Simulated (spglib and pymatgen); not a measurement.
## KSmPdO$_{3}$: one structure

An unreduced description of a crystal follows.

```
KSmPdO3
1.0
    4.70999     1.97445     7.28834
    4.70999    -1.97445     7.28834
   11.33218     0.00000     7.28834
K O Pd Sm
2 6 2 2
Direct
  0.63875   0.43232   0.89796
  0.48017   0.27374   0.34448
  0.68084   0.47441   0.65288
  0.86780   0.66137   0.81931
  0.25842   0.05199   0.09274
  0.43808   0.23165   0.58956
  0.25112   0.04469   0.42313
  0.86050   0.65407   0.14970
  0.79300   0.58657   0.38066
  0.32592   0.11949   0.86178
  0.98685   0.78042   0.84349
  0.13207   0.92564   0.39895
```

Question: Reduce this cell to its standard setting and name the space group.

Answer: Monoclinic, point group 2/m, Pearson symbol mS24; the primitive cell holds 12 atoms. Sites, in one of the equivalent choices of origin:

Space group C2/m (No. 12); a = 13.244 Å, b = 3.949 Å, c = 7.535 Å, α = γ = 90.00°, β = 104.70°

```json
[
 {"atom": "K", "site": "4i", "symmetry": "m", "x": "0.3560", "y": "0.0000", "z": "0.4353"},
 {"atom": "Sm", "site": "4i", "symmetry": "m", "x": "0.1497", "y": "0.5000", "z": "0.0770"},
 {"atom": "Pd", "site": "4i", "symmetry": "m", "x": "0.0070", "y": "0.0000", "z": "0.7735"},
 {"atom": "O", "site": "4i", "symmetry": "m", "x": "0.3295", "y": "0.5000", "z": "0.1306"},
 {"atom": "O", "site": "4i", "symmetry": "m", "x": "0.1530", "y": "0.0000", "z": "0.2744"},
 {"atom": "O", "site": "4i", "symmetry": "m", "x": "0.4936", "y": "0.0000", "z": "0.1852"}
]
```

Structure: Materials Project mp-557232, relaxed with DFT. Worked out with spglib and pymatgen to 0.01 Å.
